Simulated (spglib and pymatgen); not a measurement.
The cell below is in an arbitrary setting: basis, origin, orientation and order of atoms are not standard.

```
Sm2Ga5Cu3
1.0
   -2.72053    -0.44238    -3.09807
    2.02025    -9.06419    -6.03000
   -7.21614     6.41433     5.42085
Cu Ga Sm
3 5 2
Direct
  0.23892   0.99026   0.04222
  0.73892   0.49026   0.04222
  0.23892   0.49026   0.54222
  0.61772   0.11146   0.04222
  0.37702   0.35216   0.04222
  0.86012   0.36906   0.54222
  0.10082   0.12836   0.54222
  0.73892   0.99026   0.54222
  0.49614   0.73304   0.54222
  0.98170   0.74748   0.04222
```

Task: What is the symmetry of this crystal? Give space group, standard cell and sites.

Result: Tetragonal, point group -42m, Pearson symbol tP10; the primitive cell holds 10 atoms. Sites, in one of the equivalent choices of origin:

Space group P-4m2 (No. 115); a = 4.147 Å, b = 4.147 Å, c = 10.267 Å, α = 90.00°, β = 90.00°, γ = 90.00°

```json
[
 {"atom": "Sm", "site": "2g", "symmetry": "2mm.", "x": "0.0000", "y": "0.5000", "z": "0.2572"},
 {"atom": "Ga", "site": "2g", "symmetry": "2mm.", "x": "0.5000", "y": "0.0000", "z": "0.1381"},
 {"atom": "Ga", "site": "2g", "symmetry": "2mm.", "x": "0.5000", "y": "0.0000", "z": "0.3788"},
 {"atom": "Ga", "site": "1b", "symmetry": "-4m2", "x": "0.5000", "y": "0.5000", "z": "0.0000"},
 {"atom": "Cu", "site": "1d", "symmetry": "-4m2", "x": "0.0000", "y": "0.0000", "z": "0.5000"},
 {"atom": "Cu", "site": "1a", "symmetry": "-4m2", "x": "0.0000", "y": "0.0000", "z": "0.0000"},
 {"atom": "Cu", "site": "1c", "symmetry": "-4m2", "x": "0.5000", "y": "0.5000", "z": "0.5000"}
]
```

The structure is the DFT-relaxed one (GGA, GGA+U or r2SCAN) of Materials Project entry mp-1219222. By spglib and pymatgen, symprec 0.01 Å.
